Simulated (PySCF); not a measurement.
Gas-phase reaction: SnO + 2 FO → SnF2 + O3

Energies from PySCF (xtb for GFN2), thermal terms from the rigid-rotor harmonic-oscillator model, ideal gas at 1 bar. † marks an energy on the PBE0/def2-TZVP geometry and frequencies; other levels use their own. MP2 freezes the core. Open shells (unrestricted): FO (multiplicity 2, electronic degeneracy 4); the rest are closed-shell singlets. GFN2 has no spin-polarisation term. Spin-orbit splitting is ignored; it lowers the true energy and changes the entropy of FO. Sn: scalar-relativistic def2 core potential, no spin-orbit coupling. MP2 isn't extrapolated to the basis-set limit; its ΔH°(298 K) is -652.1 kJ in def2-SVP and -677.7 kJ in def2-TZVPP. The harmonic model lacks anharmonicity and excited electronic states, which grow with temperature; levels with a mode under 35 cm⁻¹ are left out. Strong static correlation: O3.

| level | ΔE electronic, kJ | ΔH°(298 K), kJ | ΔS°(298 K), J/K | ΔG°(2000 K), kJ |
|---|---|---|---|---|
| GFN2-xTB | -789 | -784 | -135 | -517 |
| HF/def2-TZVP† | -378 | -372 | -146 | -80 |
| MP2/def2-TZVPP† | -683 | -678 | -146 | -386 |
| PBE0/def2-QZVP† | -600 | -595 | -146 | -303 |
| PBE0/def2-SVP† | -585 | -580 | -146 | -288 |
ΔH° is lowest at GFN2-xTB and highest at HF/def2-TZVP†. No reference value is set beside these.
